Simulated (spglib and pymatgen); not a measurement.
Gd(Al3Ni)3: trigonal, a = 7.2473 Å, b = 7.2473 Å, c = 27.2846 Å, α = 90.00°, β = 90.00°, γ = 120.00°.

Problem. Compute d for (302) and (1 -1 0) and their interplanar angle.

Solution. d(302) = 2.068 Å, d(1 -1 0) = 6.276 Å, angle between normals 60.4°; both lie in the zone [2 2 -3].

Problem. Give the spacings of the planes (-2 2 1) and (2 -1 2) and the angle between them.

Solution. d(-2 2 1) = 3.118 Å, d(2 -1 2) = 3.502 Å, angle between normals 143.3°; both lie in the zone [5 6 -2].

Problem. Give the spacings of the planes (100) and (3 -2 -1) and the angle between them.

Solution. d(100) = 6.276 Å, d(3 -2 -1) = 2.363 Å, angle between normals 41.1°; both lie in the zone [0 1 -2].

The structure is the DFT-relaxed one (GGA, GGA+U or r2SCAN) of Materials Project entry mp-568693. (spglib and pymatgen; tolerance 0.01 Å.)
